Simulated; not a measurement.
CH6Si2, SMILES `C[Si][SiH3]` (lower singlet) (charge 0, multiplicity 1). This singlet lies 0.63 eV below the relaxed triplet at the level frozen-core CCSD(T)/cc-pVTZ // B3LYP-D3(BJ)/def2-TZVP.

Cartesian coordinates (Å):
```xyz
9

C      1.6520     0.0748     0.2496
Si     0.4230    -1.3635     0.4918
Si    -1.5727    -0.1440    -0.0935
H      2.6845    -0.2069     0.4571
H      1.5896     0.4582    -0.7758
H      1.3798     0.9196     0.8935
H     -1.3913     1.2875    -0.4638
H     -2.5262    -0.1988     1.0499
H     -2.2388    -0.8269    -1.2378
```
Charge 0, multiplicity 1.

Frozen-core energies in 6-31g from the program at a geometry from B3LYP-D3(BJ)/def2-TZVP; the HF reference has <S^2> = 0.00 (restricted, and unstable towards unrestricted orbitals) and the T1 diagnostic is 0.011.

```
level    energy (Ha)
-------  -----------
HF        -619.04393
MP2       -619.23239
CCSD      -619.27830
CCSD(T)   -619.28304
```

Estimate the energies of CCSDT and CCSDT(Q), and give each level's difference from CCSDT(Q).


| level | energy (Ha) | difference from CCSDT(Q) (mHa) |
|---|---|---|
| MP2 | -619.23239 | 51.80 |
| CCSD | -619.27830 | 5.89 |
| CCSD(T) | -619.28304 | 1.15 |
| CCSDT | -619.28389 | 0.30 |
| CCSDT(Q) | -619.28419 | 0.00 |
